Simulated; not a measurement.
Convergence study of shifted k-point meshes for MgF2 (Cmm2, 6 atoms in the cell)

```xyz
6
Lattice="4.5969 0.0000 0.0000 0.0000 4.5969 0.0000 0.0000 0.0000 3.0347" Properties=species:S:1:pos:R:3 pbc="T T T"
Mg     0.0000     0.0000     0.0500
Mg     2.2984     2.2984     1.5174
F      1.3929     1.3929     0.0000
F      3.6913     0.9056     1.5174
F      0.9056     3.6913     1.5174
F      3.2040     3.2040     0.0000
```

Method: PBE (plane waves, PAW).

Base settings: basis.ecutwfc = 420 eV; kpoints.mp_grid.grid = 6 6 8; hamiltonian.xc = pbe; hamiltonian.pseudopotentials = {kind: paw} (the program's default PAW files); scf.occupations.method = fermi_dirac; scf.occupations.width = 0.05 eV.

In this ladder: kpoints.mp_grid.shift = 0.5 0.5 0.5.

Shifted meshes do not hold Γ, so a gap read on them misses any band edge there.

Only quantities that move along the ladder and can be compared are tabulated.

The count of work is k-points × plane waves × bands × iterations; it is no time. 

The starting cell has typed, rounded lattice constants, without a prior relaxation at this level. Its lattice was rescaled by up to half a per cent. One atom was moved a little off its site on purpose. In the base run, with a pressure of about 7 GPa the cell is away from its equilibrium volume at this level. The program's pressure includes its estimate of the finite-basis (Pulay) stress.

Steps (kpoints.mp_grid.grid): 1 1 2; 2 2 2; 2 2 3; 3 3 4; 3 3 5; 4 4 5; 4 4 6; 5 5 7; 5 5 8; 6 6 8; 6 6 9; 7 7 10; 8 8 11; 9 9 13; 9 9 14; 10 10 16; 12 12 17; 13 13 19; 14 14 21; 16 16 23.

Problem. What is the coarsest kpoints.mp_grid.grid that holds the forces within 0.005 eV/Å of the last step, with all finer ones?

Solution. 2 2 3, at 0.0046 of the last step's count of work; the step before is off by 0.010 eV/Å.

Problem. What is the coarsest kpoints.mp_grid.grid that holds the pressure within 0.05 GPa of the last step, with all finer ones?

Solution. 2 2 3, at 0.0046 of the last step's count of work; the step before is off by 0.35 GPa.

Problem. What is the coarsest kpoints.mp_grid.grid that holds the free energy within 0.5 meV/atom of the last step, with all finer ones?

Solution. 3 3 4, at 0.0093 of the last step's count of work; the step before is off by 1.2 meV/atom.

| kpoints.mp_grid.grid | free energy less the last step's (meV/atom) | pressure (GPa) | largest difference of a force vector from the last step's (eV/Å) | gap on the mesh (eV) | count of work / last |
|---|---|---|---|---|---|
| 1 1 2 | 5.31 | 7.76 | 0.021 | 12.879 | 0.0012 |
| 2 2 2 | -18.09 | 6.40 | 0.010 | 10.295 | 0.0023 |
| 2 2 3 | -1.21 | 6.74 | 0.002 | 9.564 | 0.0046 |
| 3 3 4 | -0.07 | 6.75 | 0.000 | 8.513 | 0.0093 |
| 3 3 5 | -0.09 | 6.75 | 0.000 | 8.356 | 0.014 |
| 4 4 5 | 0.01 | 6.75 | 0.000 | 8.044 | 0.021 |
| 4 4 6 | 0.02 | 6.75 | 0.000 | 7.950 | 0.021 |
| 5 5 7 | 0.04 | 6.75 | 0.000 | 7.735 | 0.042 |
| 5 5 8 | 0.01 | 6.75 | 0.000 | 7.696 | 0.042 |
| 6 6 8 | 0.00 | 6.75 | 0.000 | 7.607 | 0.056 |
| 6 6 9 | 0.01 | 6.75 | 0.000 | 7.580 | 0.069 |
| 7 7 10 | 0.01 | 6.75 | 0.000 | 7.505 | 0.093 |
| 8 8 11 | 0.01 | 6.75 | 0.000 | 7.454 | 0.14 |
| 9 9 13 | -0.01 | 6.75 | 0.000 | 7.409 | 0.20 |
| 9 9 14 | 0.00 | 6.75 | 0.000 | 7.401 | 0.20 |
| 10 10 16 | 0.00 | 6.75 | 0.000 | 7.373 | 0.28 |
| 12 12 17 | 0.00 | 6.75 | 0.000 | 7.345 | 0.44 |
| 13 13 19 | 0.00 | 6.75 | 0.000 | 7.331 | 0.57 |
| 14 14 21 | 0.01 | 6.75 | 0.000 | 7.320 | 0.71 |
| 16 16 23 | 0.00 | 6.75 | 0.000 | 7.308 | 1.0 |

Keys are those of the program.
